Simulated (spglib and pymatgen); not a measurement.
Space group P2₁/c (No. 14); a = 5.9458 Å, b = 8.5189 Å, c = 10.0541 Å, α = 90.00°, β = 126.12°, γ = 90.00°

| atom | site | symmetry | x | y | z |
|---|---|---|---|---|---|
| Cu | 4e | 1 | 0.2488 | 0.5029 | 0.0002 |
| Cu | 4e | 1 | 0.1265 | 0.8740 | 0.1385 |
| H | 4e | 1 | 0.5691 | 0.2933 | 0.0799 |
| P | 4e | 1 | 0.2370 | 0.2515 | 0.2315 |
| O | 4e | 1 | 0.1339 | 0.4109 | 0.1331 |
| O | 4e | 1 | 0.5571 | 0.2475 | 0.3495 |
| O | 4e | 1 | 0.1302 | 0.1164 | 0.1019 |
| O | 4e | 1 | 0.6216 | 0.4004 | 0.1254 |
| O | 4e | 1 | 0.1157 | 0.2325 | 0.3307 |

### Question
Generate every atomic position in the conventional cell.

### Answer
36 atoms, in fractional coordinates:

```csv
atom,x,y,z
Cu,0.2488,0.5029,0.0002
Cu,0.2488,0.9971,0.5002
Cu,0.7512,0.0029,0.4998
Cu,0.7512,0.4971,0.9998
Cu,0.1265,0.6260,0.6385
Cu,0.1265,0.8740,0.1385
Cu,0.8735,0.1260,0.8615
Cu,0.8735,0.3740,0.3615
H,0.4309,0.7067,0.9201
H,0.4309,0.7933,0.4201
H,0.5691,0.2067,0.5799
H,0.5691,0.2933,0.0799
P,0.2370,0.2485,0.7315
P,0.2370,0.2515,0.2315
P,0.7630,0.7485,0.7685
P,0.7630,0.7515,0.2685
O,0.1339,0.0891,0.6331
O,0.1339,0.4109,0.1331
O,0.8661,0.5891,0.8669
O,0.8661,0.9109,0.3669
O,0.4429,0.7475,0.1505
O,0.4429,0.7525,0.6505
O,0.5571,0.2475,0.3495
O,0.5571,0.2525,0.8495
O,0.1302,0.1164,0.1019
O,0.1302,0.3836,0.6019
O,0.8698,0.6164,0.3981
O,0.8698,0.8836,0.8981
O,0.3784,0.5996,0.8746
O,0.3784,0.9004,0.3746
O,0.6216,0.0996,0.6254
O,0.6216,0.4004,0.1254
O,0.1157,0.2325,0.3307
O,0.1157,0.2675,0.8307
O,0.8843,0.7325,0.1693
O,0.8843,0.7675,0.6693
```

Coordinates from mp-1200251 of the Materials Project (computed, not measured). Worked out with spglib and pymatgen to 0.01 Å.
